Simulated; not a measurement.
Gas-phase reaction in SMILES: CC(C)(C)[SiH3] [tert-butylsilane] → CC(C)(C)[SiH2] + H atom (the H-Si bond at the site shown breaks; other sites are not compared here)
Each molecule is optimised on its own at B3LYP-D3(BJ)/def2-TZVP, one conformer each, not searched for the lowest.

Property: bond dissociation energy (electronic energy difference), in kJ/mol. Valence correlation only, unless marked. UHF or UKS for open shells. Spin-orbit coupling is left out. Non-relativistic. Basis-set limits of correlation are two-point, X^-3; Hartree-Fock from the larger set. [CCSD(T)-MP2]/basis is that difference in the basis named.

```csv
level,program,bond dissociation energy (kJ/mol)
HF/cc-pV(Q+d)Z,unnamed code,322.6
revPBE-D3(BJ)/def2-TZVPD,unnamed code + dftd3,376.4
r2SCAN/def2-TZVPD,unnamed code,386.7
B3LYP/def2-TZVPD,unnamed code,398.8
```

Problem. Estimate the value at RI-MP2/CBS(cc-pV(T+d)Z,cc-pV(Q+d)Z)+[CCSD(T)-MP2]/cc-pV(T+d)Z as computed with an electronic-structure code.

Solution. 409.6 kJ/mol
